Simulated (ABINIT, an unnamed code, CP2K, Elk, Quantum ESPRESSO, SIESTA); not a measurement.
# Code comparison for InP (P1, 2 atoms in the cell)

Self-consistent single point.

```yaml
crystal:
  lattice:
    - [0.00000, 2.95198, 2.95198]
    - [2.95198, 0.00000, 2.95198]
    - [2.95198, 2.95198, 0.00000]
  atoms:
    - { symbol: In, position: [0.99855, 0.99934, 0.99960] }
    - { symbol: P, position: [0.25145, 0.25066, 0.25040] }
```

All programs got the same cell, k-point mesh and kind of occupations (in the unnamed code's words: kpoints.mp_grid.grid = 8 8 8; scf.occupations.method = fermi_dirac; scf.occupations.width = 0.05 eV); potentials, basis and cutoffs are each program's usual ones.

```json
[
 {"code": "ABINIT", "model": "PBE, PAW (JTH v2.0 PBE PAW)", "pressure (GPa)": "1.60", "largest force (eV/Å)": "0.137", "gap on the mesh (eV)": "0.542", "k-points": "260", "cutoff": "21 Ha"},
 {"code": "unnamed code", "model": "PBE, default PAW files", "pressure (GPa)": "1.75", "largest force (eV/Å)": "0.134", "gap on the mesh (eV)": "0.560", "k-points": "260", "cutoff": "420 eV"},
 {"code": "Quantum ESPRESSO", "model": "PBE, GBRV 1.5 ultrasoft (PBE) pseudopotentials", "pressure (GPa)": "1.12", "largest force (eV/Å)": "0.133", "gap on the mesh (eV)": "0.536", "k-points": "260", "cutoff": "40 Ry"},
 {"code": "SIESTA", "model": "GGA PBE, numerical atomic orbitals DZP, PseudoDojo PBE standard norm-conserving potentials (rewritten from UPF to PSML)", "pressure (GPa)": "1.53", "largest force (eV/Å)": "0.139", "gap on the mesh (eV)": "0.732", "k-points": "296", "cutoff": "grid 300 Ry"},
 {"code": "CP2K", "model": "PBE, GPW, DZVP-MOLOPT-SR-GTH basis, GTH-PBE potentials (GTH_POTENTIALS)", "pressure (GPa)": "2.27", "largest force (eV/Å)": "0.140", "gap on the mesh (eV)": "0.523", "k-points": "260", "cutoff": "grid 500 Ry"},
 {"code": "Elk", "model": "PBE, all-electron FP-LAPW, Elk's shipped species files, APW+lo basis with extra local orbitals", "pressure (GPa)": "–", "largest force (eV/Å)": "0.134", "gap on the mesh (eV)": "0.550", "k-points": "512", "cutoff": "rgkmax 7.5"}
]
```

A dash marks a value that a program does not give, or that is left out as unsure.

Gaps are read on the mesh.

The spread over the programs that give each value: pressure within 1.15 GPa; largest force within 0.007 eV/Å; gap on the mesh within 0.209 eV.

The starting cell comes from a database of computed structures (which also holds hypothetical and non-ambient phases and stackings), without a prior relaxation at this level. Its atoms were displaced at random from the sites of space group no. 216.

**Question.** Why do the programs differ, and what cannot be compared?

**Answer.** Differences of this kind can come from the potentials, where these differ, and from what each basis and cutoff leave unconverged. The zero of total energies and Fermi levels follows the potentials and each program's conventions, so they are not compared here. SIESTA and CP2K use small atom-centred bases, whose incompleteness enters pressures, forces and empty levels differently from a plane-wave cutoff. Elk treats all electrons, but the usual bases taken here (sphere radii, linearisation, local orbitals, empty states) were not tested for convergence, so the values are no reference for the others. The unnamed code's pressure is given at a fixed set of plane waves, as the other plane-wave codes print theirs; with its correction for the finite basis it is 1.78 GPa. The programs reduce the same mesh by symmetry to different extents, which changes the work and not the result. In the gap, SIESTA (by 0.190) lies more than 0.12 eV from the median of the plane-wave programs.

Left out of this page: GPAW (unsound by tests on forces, stress, charge or solver warnings); FLEUR (stopped by limits of time or memory).

The unnamed code is a program for electronic structure.

Keys are those of the unnamed code.
